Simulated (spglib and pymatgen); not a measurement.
**Ho4CdNi: one structure**

A powder of Ho4CdNi is cubic.

Simulated powder pattern, Cu Kα1, λ = 1.54056 Å (kinematic, ideal powder, no thermal factors, no anomalous dispersion; the 18 strongest lines at most, above 1 %, up to 2θ = 90°):

| 2θ (°) | I/Imax (%) |
|---|---|
| 29.12 | 34 |
| 32.82 | 59 |
| 34.87 | 100 |
| 38.08 | 27 |
| 39.89 | 4.9 |
| 48.64 | 6.3 |
| 52.58 | 7.6 |
| 56.33 | 14 |
| 58.59 | 52 |
| 59.92 | 13 |
| 66.75 | 2.6 |
| 70.02 | 16 |
| 72.04 | 7.7 |
| 73.24 | 7.3 |
| 76.79 | 2.7 |
| 85.66 | 5.7 |
| 87.57 | 9.5 |
| 88.72 | 15 |

Problem. What lattice and cell parameters give these lines?

Solution. Centring F, a = 13.358 Å, b = 13.358 Å, c = 13.358 Å, α = 90.00°, β = 90.00°, γ = 90.00°. Lines: 29.12° (331), 32.82° (422), 34.87° (511)+(333), 38.08° (440), 39.89° (531), 48.64° (551)+(711), 52.58° (731)+(553), 56.33° (733), 58.59° (660)+(822), 59.92° (555)+(751), 66.75° (931), 70.02° (933)+(755), 72.04° (10 2 0)+(862), 73.24° (951)+(773), 76.79° (10 4 0)+(864), 85.66° (973)+(11 3 3), 87.57° (884)+(12 0 0), 88.72° (11 5 1)+(777). The structure behind the pattern has space group F-43m (No. 216); the lines alone need not fix it.

The structure is the DFT-relaxed one (GGA, GGA+U or r2SCAN) of Materials Project entry mp-1212299. (spglib and pymatgen; tolerance 0.01 Å.)
